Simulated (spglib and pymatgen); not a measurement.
```cif
data_Cr4F24K4Tl8
_chemical_formula_sum 'K4 Cr4 Tl8 F24'
_space_group_name_H-M_alt 'Fm-3m'
_space_group_IT_number 225
_space_group_name_Hall '-F 4 2 3'
_cell_length_a 8.96555
_cell_length_b 8.96555
_cell_length_c 8.96555
_cell_angle_alpha 90.000
_cell_angle_beta 90.000
_cell_angle_gamma 90.000
loop_
_atom_site_label
_atom_site_type_symbol
_atom_site_symmetry_multiplicity
_atom_site_Wyckoff_symbol
_atom_site_fract_x
_atom_site_fract_y
_atom_site_fract_z
_atom_site_occupancy
K1 K 4 b 0.50000 0.50000 0.50000 1
Cr1 Cr 4 a 0.00000 0.00000 0.00000 1
Tl1 Tl 8 c 0.25000 0.25000 0.25000 1
F1 F 24 e 0.00000 0.00000 0.21814 1
```

Problem. Describe the stacking of atomic layers parallel to (211) and the surface mesh of an ideal cut.

Solution. Surface mesh 6.340 Å × 15.529 Å, angle 90.0°, area 98.45 Å². The stacking repeats (up to a lateral shift) every 1.830 Å. Layers (atoms within 0.1 Å grouped), per mesh:

```json
[
 {"layer": "1", "height (Å)": "0.00", "atoms": "F2", "formal charge": "-2", "gap to next (Å)": "0.23"},
 {"layer": "2", "height (Å)": "0.23", "atoms": "F2", "formal charge": "-2", "gap to next (Å)": "0.57"},
 {"layer": "3", "height (Å)": "0.80", "atoms": "F", "formal charge": "-1", "gap to next (Å)": "0.23"},
 {"layer": "4", "height (Å)": "1.03", "atoms": "Tl2 K Cr", "formal charge": "+6", "gap to next (Å)": "0.23"},
 {"layer": "5", "height (Å)": "1.26", "atoms": "F", "formal charge": "-1", "gap to next (Å)": "0.57"}
]
```

With formal charges K +1, Tl +1, Cr +3, F -1: the layers are charged, but a repeat unit that starts at layer 2 has no dipole, Tasker type II (non-polar for that cut).

Coordinates from mp-1205672 of the Materials Project (computed, not measured). Analysis: spglib and pymatgen, 0.01 Å.
